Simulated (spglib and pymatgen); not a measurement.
## Nd$_{2}$CdCu$_{2}$: a form to analyse

Space group Cmmm (No. 65); a = 4.257 Å, b = 14.474 Å, c = 3.726 Å, α = β = γ = 90.00°

```json
[
 {"atom": "Nd", "site": "4i", "symmetry": "m2m", "x": "0.0000", "y": "0.3666", "z": "0.0000"},
 {"atom": "Cd", "site": "2d", "symmetry": "mmm", "x": "0.5000", "y": "0.5000", "z": "0.5000"},
 {"atom": "Cu", "site": "4j", "symmetry": "m2m", "x": "0.5000", "y": "0.2966", "z": "0.5000"}
]
```

Q: List the spots of the zero-order Laue zone for the beam along [011].

A: one of each Friedel pair, out to 0.94 1/Å (kinematic intensities, thin crystal, no double diffraction; above 0.5 % of the strongest):

```
hkl     g (1/Å)  d (Å)  I (%)
------  -------  -----  -----
1 1 -1    0.363  2.752     61
1 -1 1    0.363  2.752     61
200       0.470  2.128    100
3 1 -1    0.757  1.320     17
3 -1 1    0.757  1.320     17
1 3 -3    0.864  1.157    5.1
1 -3 3    0.864  1.157    5.1
400       0.940  1.064     25
```

Structure: Materials Project mp-1069287, relaxed with DFT. Analysis: spglib and pymatgen, 0.01 Å.
